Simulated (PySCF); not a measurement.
Gas-phase reaction: BH3 + C2H5 + CH → B(CH3)3

Energies from PySCF, thermal terms from the rigid-rotor harmonic-oscillator model, ideal gas at 1 bar. S°(298 K) at PBE0/def2-TZVP differs from the NASA 1993 table for C2H5 (+9 J/mol/K); whether the harmonic model or the table's entry is off was not settled. † marks an energy on the PBE0/def2-TZVP geometry and frequencies. Open shells (unrestricted): C2H5 (multiplicity 2), CH (multiplicity 2, electronic degeneracy 4); the rest are closed-shell singlets. Spin-orbit splitting is ignored; it lowers the true energy and changes the entropy of CH. Methyl groups turn as free rotors in B(CH3)3. The harmonic model lacks anharmonicity and excited electronic states, which grow with temperature; levels with a mode under 35 cm⁻¹ are left out. Internal rotation in C2H5 is treated as a harmonic vibration of one conformer, which makes the entropy rough. Warning, spin contamination: CH (M06-2X/def2-TZVP†, PBE0/def2-QZVP†, PBE0/def2-SVP†, r2SCAN/def2-TZVP†, LDA/def2-TZVP†, ωB97M-V/def2-TZVP†).

```
level               ΔE electronic, kJ  ΔH°(298 K), kJ  ΔS°(298 K), J/K  ΔG°(600 K), kJ
------------------  -----------------  --------------  ---------------  --------------
M06-2X/def2-TZVP†                -976            -936             -310            -748
PBE0/def2-QZVP†                  -990            -950             -310            -762
PBE0/def2-SVP†                  -1014            -974             -310            -786
r2SCAN/def2-TZVP†                -976            -937             -310            -748
LDA/def2-TZVP†                  -1150           -1110             -310            -922
ωB97M-V/def2-TZVP†               -981            -941             -310            -753
```
ΔH° is lowest at LDA/def2-TZVP† and highest at M06-2X/def2-TZVP†. No reference value is set beside these.
